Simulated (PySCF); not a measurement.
PySCF input for C8H8, SMILES C=c1ccc(=C)cc1, PBE/def2-TZVP. Geometry: PBE-D3(BJ)/def2-SVP.

```python
import numpy as np
from pyscf import gto, scf, dft, lo
from pyscf.data import radii

mol = gto.M(
    atom='''
    C     0.00000000    0.00000000   -2.82160680
    C     0.00000000   -0.00000000   -1.45296620
    C     0.00000000   -1.24068361   -0.68125132
    C     0.00000000   -1.24068361    0.68125132
    C     0.00000000    0.00000000    1.45296620
    C     0.00000000   -0.00000000    2.82160680
    C     0.00000000    1.24068361    0.68125132
    C     0.00000000    1.24068361   -0.68125132
    H     0.00000000   -0.94159835   -3.39138180
    H     0.00000000    0.94159834   -3.39138179
    H     0.00000000   -2.19197033   -1.23655484
    H     0.00000000   -2.19197033    1.23655485
    H     0.00000000    0.94159835    3.39138180
    H     0.00000000   -0.94159834    3.39138179
    H     0.00000000    2.19197033    1.23655484
    H     0.00000000    2.19197033   -1.23655485
    ''',
    basis='def2-TZVP',
    charge=0,
    spin=0,
    symmetry=True,
    max_memory=1600,
    verbose=4,
)
mf = dft.RKS(mol, xc='pbe').density_fit(auxbasis='def2-universal-jkfit')
mf.grids.level = 3
mf.conv_tol = 1e-10
mf.max_cycle = 100
mf.kernel()
mf.analyze()

dm = mf.make_rdm1()
dma, dmb = (dm[0], dm[1]) if dm.ndim == 3 else (dm / 2, dm / 2)
S, Zs, sl = mol.intor('int1e_ovlp'), mol.atom_charges(), mol.aoslice_by_atom()[:, 2:]
def atom_sum(d, blocks=sl):
    return np.array([d[p0:p1].sum() for p0, p1 in blocks])
pop = {'Mulliken': (atom_sum(np.diag(dma @ S)), atom_sum(np.diag(dmb @ S)))}
for name, c in (('lowdin', lo.orth_ao(mol, 'lowdin', pre_orth_ao=None)), ('meta_lowdin', lo.orth_ao(mol, 'meta_lowdin'))):
    c = S @ c
    pop[name] = (atom_sum(np.diag(c.T @ dma @ c)), atom_sum(np.diag(c.T @ dmb @ c)))
orbo = mf.mo_coeff[:, mf.mo_occ > 0]
c = S @ lo.vec_lowdin(lo.iao.iao(mol, orbo), S)
ref = lo.iao.reference_mol(mol).aoslice_by_atom()[:, 2:]
pop['IAO'] = (atom_sum(np.diag(c.T @ dma @ c), ref), atom_sum(np.diag(c.T @ dmb @ c), ref))
for name, (a, b) in pop.items():
    print(name, 'charges', (Zs - a - b).round(4), 'spin', (a - b).round(4))
PS, RS = (dma + dmb) @ S, (dma - dmb) @ S
mayer = np.array([[(PS[a:b, c:d] * PS[c:d, a:b].T + RS[a:b, c:d] * RS[c:d, a:b].T).sum() for c, d in sl] for a, b in sl])
c = S @ lo.orth_ao(mol, 'lowdin', pre_orth_ao=None)
wa, wb = c.T @ dma @ c, c.T @ dmb @ c
wiberg = np.array([[2 * (wa[a:b, e:f]**2 + wb[a:b, e:f]**2).sum() for e, f in sl] for a, b in sl])
for i in range(mol.natm):
    for j in range(i):
        if max(mayer[i, j], wiberg[i, j]) > 0.1:
            print(f'bond order {mol.atom_symbol(j)}{j + 1}-{mol.atom_symbol(i)}{i + 1}: Mayer {mayer[i, j]:.3f}, Wiberg (Lowdin) {wiberg[i, j]:.3f}')
# multipoles about the centre of nuclear charge
Zn = np.array([gto.charge(mol.atom_pure_symbol(i)) for i in range(mol.natm)])
O = Zn @ mol.atom_coords() / Zn.sum()
R = mol.atom_coords() - O
with mol.with_common_orig(O):
    r, rr = mol.intor('int1e_r'), mol.intor('int1e_rr').reshape(3, 3, mol.nao, mol.nao)
dip = (Zs @ R - np.einsum('xij,ij->x', r, dma + dmb)) * 2.541746473
q2 = np.einsum('a,ax,ay->xy', Zs, R, R) - np.einsum('xyij,ij->xy', rr, dma + dmb)
quad = (1.5 * q2 - 0.5 * np.trace(q2) * np.eye(3)) * 1.3450342
print('dipole / D', dip.round(4), 'traceless quadrupole (Buckingham) / D A', quad.round(4))
# charges fitted to the electrostatic potential on shells of 1.4 to 2.0 van der Waals radii
rv = radii.VDW[Zn]
leb = dft.LebedevGrid.MakeAngularGrid(50)[:, :3]
pts = np.vstack([p for s in (1.4, 1.6, 1.8, 2.0) for i in range(mol.natm) for p in [mol.atom_coord(i) + s * rv[i] * leb]
                 for p in [p[(np.linalg.norm(p[:, None] - mol.atom_coords(), axis=2) >= s * rv - 1e-6).all(1)]]])
A = 1 / np.linalg.norm(pts[:, None] - mol.atom_coords(), axis=2)
V = A @ Zs - np.hstack([np.einsum('gij,ij->g', mol.intor('int1e_grids', grids=p), dma + dmb) for p in np.array_split(pts, 40)])
n = mol.natm
esp = np.linalg.solve(np.block([[A.T @ A, np.ones((n, 1))], [np.ones((1, n)), np.zeros((1, 1))]]), np.r_[A.T @ V, mol.charge])[:n]
print('ESP charges', esp.round(4))
```

Program output:

```
[...]
pop of  1 C 4dxy          0.00004
pop of  1 C 4dyz          0.00056
pop of  1 C 4dz^2         0.00052
pop of  1 C 4dxz          0.00000
pop of  1 C 4dx2-y2       0.00026
pop of  1 C 4f-3          0.00035
pop of  1 C 4f-2          0.00001
pop of  1 C 4f-1          0.00016
pop of  1 C 4f+0          0.00089
pop of  1 C 4f+1          0.00021
pop of  1 C 4f+2          0.00057
pop of  1 C 4f+3          0.00028
pop of  2 C 1s            1.99985
pop of  2 C 2s            0.99449
pop of  2 C 3s            0.00364
pop of  2 C 4s            0.00039
pop of  2 C 5s            0.00007
pop of  2 C 2px           0.99375
pop of  2 C 2py           1.05525
pop of  2 C 2pz           1.04925
pop of  2 C 3px           0.00203
pop of  2 C 3py           0.00381
pop of  2 C 3pz           0.00448
pop of  2 C 4px           0.00015
pop of  2 C 4py           0.00065
pop of  2 C 4pz           0.00097
pop of  2 C 3dxy          0.00027
pop of  2 C 3dyz          0.00075
pop of  2 C 3dz^2         0.00164
pop of  2 C 3dxz          0.00105
pop of  2 C 3dx2-y2       0.00157
pop of  2 C 4dxy          0.00008
pop of  2 C 4dyz          0.00059
pop of  2 C 4dz^2         0.00033
pop of  2 C 4dxz          0.00010
pop of  2 C 4dx2-y2       0.00017
pop of  2 C 4f-3          0.00038
pop of  2 C 4f-2          0.00002
pop of  2 C 4f-1          0.00016
pop of  2 C 4f+0          0.00080
pop of  2 C 4f+1          0.00013
pop of  2 C 4f+2          0.00056
pop of  2 C 4f+3          0.00021
pop of  3 C 1s            1.99985
pop of  3 C 2s            0.99449
pop of  3 C 3s            0.00364
pop of  3 C 4s            0.00039
pop of  3 C 5s            0.00007
pop of  3 C 2px           0.99375
pop of  3 C 2py           1.05525
pop of  3 C 2pz           1.04925
pop of  3 C 3px           0.00203
pop of  3 C 3py           0.00381
pop of  3 C 3pz           0.00448
pop of  3 C 4px           0.00015
pop of  3 C 4py           0.00065
pop of  3 C 4pz           0.00097
pop of  3 C 3dxy          0.00027
pop of  3 C 3dyz          0.00075
pop of  3 C 3dz^2         0.00164
pop of  3 C 3dxz          0.00105
pop of  3 C 3dx2-y2       0.00157
pop of  3 C 4dxy          0.00008
pop of  3 C 4dyz          0.00059
pop of  3 C 4dz^2         0.00033
pop of  3 C 4dxz          0.00010
pop of  3 C 4dx2-y2       0.00017
pop of  3 C 4f-3          0.00038
pop of  3 C 4f-2          0.00002
pop of  3 C 4f-1          0.00016
pop of  3 C 4f+0          0.00080
pop of  3 C 4f+1          0.00013
pop of  3 C 4f+2          0.00056
pop of  3 C 4f+3          0.00021
pop of  4 C 1s            1.99985
pop of  4 C 2s            0.94729
pop of  4 C 3s            0.00385
pop of  4 C 4s            0.00031
pop of  4 C 5s            0.00009
pop of  4 C 2px           0.96929
pop of  4 C 2py           1.00393
pop of  4 C 2pz           1.03227
pop of  4 C 3px           0.00052
pop of  4 C 3py           0.00391
pop of  4 C 3pz           0.00403
pop of  4 C 4px           0.00005
pop of  4 C 4py           0.00047
pop of  4 C 4pz           0.00081
pop of  4 C 3dxy          0.00051
pop of  4 C 3dyz          0.00076
pop of  4 C 3dz^2         0.00124
pop of  4 C 3dxz          0.00173
pop of  4 C 3dx2-y2       0.00139
pop of  4 C 4dxy          0.00004
pop of  4 C 4dyz          0.00056
pop of  4 C 4dz^2         0.00052
pop of  4 C 4dxz          0.00000
pop of  4 C 4dx2-y2       0.00026
pop of  4 C 4f-3          0.00035
pop of  4 C 4f-2          0.00001
pop of  4 C 4f-1          0.00016
pop of  4 C 4f+0          0.00089
pop of  4 C 4f+1          0.00021
pop of  4 C 4f+2          0.00057
pop of  4 C 4f+3          0.00028
pop of  5 C 1s            1.99985
pop of  5 C 2s            1.04410
pop of  5 C 3s            0.00335
pop of  5 C 4s            0.00050
pop of  5 C 5s            0.00005
pop of  5 C 2px           1.02192
pop of  5 C 2py           1.11640
pop of  5 C 2pz           1.06005
pop of  5 C 3px           0.00724
pop of  5 C 3py           0.00346
pop of  5 C 3pz           0.00481
pop of  5 C 4px           0.00063
pop of  5 C 4py           0.00024
pop of  5 C 4pz           0.00111
pop of  5 C 3dxy          0.00013
pop of  5 C 3dyz          0.00062
pop of  5 C 3dz^2         0.00202
pop of  5 C 3dxz          0.00031
pop of  5 C 3dx2-y2       0.00173
pop of  5 C 4dxy          0.00003
pop of  5 C 4dyz          0.00065
pop of  5 C 4dz^2         0.00004
pop of  5 C 4dxz          0.00011
pop of  5 C 4dx2-y2       0.00004
pop of  5 C 4f-3          0.00034
pop of  5 C 4f-2          0.00002
pop of  5 C 4f-1          0.00016
pop of  5 C 4f+0          0.00076
pop of  5 C 4f+1          0.00012
pop of  5 C 4f+2          0.00060
pop of  5 C 4f+3          0.00013
pop of  6 C 1s            1.99985
pop of  6 C 2s            0.99449
pop of  6 C 3s            0.00364
pop of  6 C 4s            0.00039
pop of  6 C 5s            0.00007
pop of  6 C 2px           0.99375
pop of  6 C 2py           1.05525
pop of  6 C 2pz           1.04925
pop of  6 C 3px           0.00203
pop of  6 C 3py           0.00381
pop of  6 C 3pz           0.00448
pop of  6 C 4px           0.00015
pop of  6 C 4py           0.00065
pop of  6 C 4pz           0.00097
pop of  6 C 3dxy          0.00027
pop of  6 C 3dyz          0.00075
pop of  6 C 3dz^2         0.00164
pop of  6 C 3dxz          0.00105
pop of  6 C 3dx2-y2       0.00157
pop of  6 C 4dxy          0.00008
pop of  6 C 4dyz          0.00059
pop of  6 C 4dz^2         0.00033
pop of  6 C 4dxz          0.00010
pop of  6 C 4dx2-y2       0.00017
pop of  6 C 4f-3          0.00038
pop of  6 C 4f-2          0.00002
pop of  6 C 4f-1          0.00016
pop of  6 C 4f+0          0.00080
pop of  6 C 4f+1          0.00013
pop of  6 C 4f+2          0.00056
pop of  6 C 4f+3          0.00021
pop of  7 C 1s            1.99985
pop of  7 C 2s            0.99449
pop of  7 C 3s            0.00364
pop of  7 C 4s            0.00039
pop of  7 C 5s            0.00007
pop of  7 C 2px           0.99375
pop of  7 C 2py           1.05525
pop of  7 C 2pz           1.04925
pop of  7 C 3px           0.00203
pop of  7 C 3py           0.00381
pop of  7 C 3pz           0.00448
pop of  7 C 4px           0.00015
pop of  7 C 4py           0.00065
pop of  7 C 4pz           0.00097
pop of  7 C 3dxy          0.00027
pop of  7 C 3dyz          0.00075
pop of  7 C 3dz^2         0.00164
pop of  7 C 3dxz          0.00105
pop of  7 C 3dx2-y2       0.00157
pop of  7 C 4dxy          0.00008
pop of  7 C 4dyz          0.00059
pop of  7 C 4dz^2         0.00033
pop of  7 C 4dxz          0.00010
pop of  7 C 4dx2-y2       0.00017
pop of  7 C 4f-3          0.00038
pop of  7 C 4f-2          0.00002
pop of  7 C 4f-1          0.00016
pop of  7 C 4f+0          0.00080
pop of  7 C 4f+1          0.00013
pop of  7 C 4f+2          0.00056
pop of  7 C 4f+3          0.00021
pop of  8 H 1s            0.87006
pop of  8 H 2s            0.00439
pop of  8 H 3s            0.00248
pop of  8 H 2px           0.00035
pop of  8 H 2py           0.00049
pop of  8 H 2pz           0.00023
pop of  9 H 1s            0.87006
pop of  9 H 2s            0.00439
pop of  9 H 3s            0.00248
pop of  9 H 2px           0.00035
pop of  9 H 2py           0.00049
pop of  9 H 2pz           0.00023
pop of  10 H 1s           0.87255
pop of  10 H 2s           0.00449
pop of  10 H 3s           0.00257
pop of  10 H 2px          0.00021
pop of  10 H 2py          0.00055
pop of  10 H 2pz          0.00020
pop of  11 H 1s           0.87255
pop of  11 H 2s           0.00449
pop of  11 H 3s           0.00257
pop of  11 H 2px          0.00021
pop of  11 H 2py          0.00055
pop of  11 H 2pz          0.00020
pop of  12 H 1s           0.87006
pop of  12 H 2s           0.00439
pop of  12 H 3s           0.00248
pop of  12 H 2px          0.00035
pop of  12 H 2py          0.00049
pop of  12 H 2pz          0.00023
pop of  13 H 1s           0.87006
pop of  13 H 2s           0.00439
pop of  13 H 3s           0.00248
pop of  13 H 2px          0.00035
pop of  13 H 2py          0.00049
pop of  13 H 2pz          0.00023
pop of  14 H 1s           0.87255
pop of  14 H 2s           0.00449
pop of  14 H 3s           0.00257
pop of  14 H 2px          0.00021
pop of  14 H 2py          0.00055
pop of  14 H 2pz          0.00020
pop of  15 H 1s           0.87255
pop of  15 H 2s           0.00449
pop of  15 H 3s           0.00257
pop of  15 H 2px          0.00021
pop of  15 H 2py          0.00055
pop of  15 H 2pz          0.00020
 [note: PySCF takes these on meta-Lowdin orbitals]
 ** Mulliken atomic charges  **
charge of    0C =     -0.27153
charge of    1C =      0.02386
charge of    2C =     -0.11759
charge of    3C =     -0.11759
charge of    4C =      0.02386
charge of    5C =     -0.27153
charge of    6C =     -0.11759
charge of    7C =     -0.11759
charge of    8H =      0.12200
charge of    9H =      0.12200
charge of   10H =      0.11943
charge of   11H =      0.11943
charge of   12H =      0.12200
charge of   13H =      0.12200
charge of   14H =      0.11943
charge of   15H =      0.11943
Dipole moment(X, Y, Z, Debye):  0.00000, -0.00000,  0.00000
Mulliken charges [-0.3034  0.2285 -0.1778 -0.1778  0.2285 -0.3034 -0.1778 -0.1778  0.12
  0.12    0.0953  0.0953  0.12    0.12    0.0953  0.0953] spin [0. 0. 0. 0. 0. 0. 0. 0. 0. 0. 0. 0. 0. 0. 0. 0.]
lowdin charges [-0.1605 -0.1913 -0.1009 -0.1009 -0.1913 -0.1605 -0.1009 -0.1009  0.1266
  0.1266  0.1503  0.1503  0.1266  0.1266  0.1503  0.1503] spin [0. 0. 0. 0. 0. 0. 0. 0. 0. 0. 0. 0. 0. 0. 0. 0.]
meta_lowdin charges [-0.2715  0.0239 -0.1176 -0.1176  0.0239 -0.2715 -0.1176 -0.1176  0.122
  0.122   0.1194  0.1194  0.122   0.122   0.1194  0.1194] spin [0. 0. 0. 0. 0. 0. 0. 0. 0. 0. 0. 0. 0. 0. 0. 0.]
IAO charges [-0.3212  0.0133 -0.1445 -0.1445  0.0133 -0.3212 -0.1445 -0.1445  0.1499
  0.1499  0.1485  0.1485  0.1499  0.1499  0.1485  0.1485] spin [0. 0. 0. 0. 0. 0. 0. 0. 0. 0. 0. 0. 0. 0. 0. 0.]
bond order C1-C2: Mayer 1.586, Wiberg (Lowdin) 1.833
bond order C1-C3: Mayer 0.024, Wiberg (Lowdin) 0.226
bond order C2-C3: Mayer 1.076, Wiberg (Lowdin) 1.238
bond order C2-C4: Mayer 0.032, Wiberg (Lowdin) 0.219
bond order C3-C4: Mayer 1.715, Wiberg (Lowdin) 1.842
bond order C3-C5: Mayer 0.032, Wiberg (Lowdin) 0.219
bond order C4-C5: Mayer 1.076, Wiberg (Lowdin) 1.238
bond order C1-C6: Mayer 0.134, Wiberg (Lowdin) 0.109
bond order C4-C6: Mayer 0.024, Wiberg (Lowdin) 0.226
bond order C5-C6: Mayer 1.586, Wiberg (Lowdin) 1.833
bond order C2-C7: Mayer 0.032, Wiberg (Lowdin) 0.219
bond order C4-C7: Mayer 0.013, Wiberg (Lowdin) 0.160
bond order C5-C7: Mayer 1.076, Wiberg (Lowdin) 1.238
bond order C6-C7: Mayer 0.024, Wiberg (Lowdin) 0.226
bond order C1-C8: Mayer 0.024, Wiberg (Lowdin) 0.226
bond order C2-C8: Mayer 1.076, Wiberg (Lowdin) 1.238
bond order C3-C8: Mayer 0.013, Wiberg (Lowdin) 0.160
bond order C5-C8: Mayer 0.032, Wiberg (Lowdin) 0.219
bond order C7-C8: Mayer 1.715, Wiberg (Lowdin) 1.842
bond order C1-H9: Mayer 0.954, Wiberg (Lowdin) 0.890
bond order C2-H9: Mayer -0.002, Wiberg (Lowdin) 0.107
bond order C1-H10: Mayer 0.954, Wiberg (Lowdin) 0.890
bond order C2-H10: Mayer -0.002, Wiberg (Lowdin) 0.107
bond order C3-H11: Mayer 0.963, Wiberg (Lowdin) 0.818
bond order C4-H11: Mayer 0.003, Wiberg (Lowdin) 0.106
bond order C3-H12: Mayer 0.003, Wiberg (Lowdin) 0.106
bond order C4-H12: Mayer 0.963, Wiberg (Lowdin) 0.818
bond order C5-H13: Mayer -0.002, Wiberg (Lowdin) 0.107
bond order C6-H13: Mayer 0.954, Wiberg (Lowdin) 0.890
bond order C5-H14: Mayer -0.002, Wiberg (Lowdin) 0.107
bond order C6-H14: Mayer 0.954, Wiberg (Lowdin) 0.890
bond order C7-H15: Mayer 0.963, Wiberg (Lowdin) 0.818
bond order C8-H15: Mayer 0.003, Wiberg (Lowdin) 0.106
bond order C7-H16: Mayer 0.003, Wiberg (Lowdin) 0.106
bond order C8-H16: Mayer 0.963, Wiberg (Lowdin) 0.818
dipole / D [ 0.  0. -0.] traceless quadrupole (Buckingham) / D A [[-10.0021   0.       0.    ]
 [  0.       5.9145   0.    ]
 [  0.       0.       4.0876]]
ESP charges [-0.6129  0.386  -0.2554 -0.2554  0.386  -0.6129 -0.2554 -0.2554  0.208
  0.208   0.1609  0.1609  0.208   0.208   0.1609  0.1609]
```

The run converged.
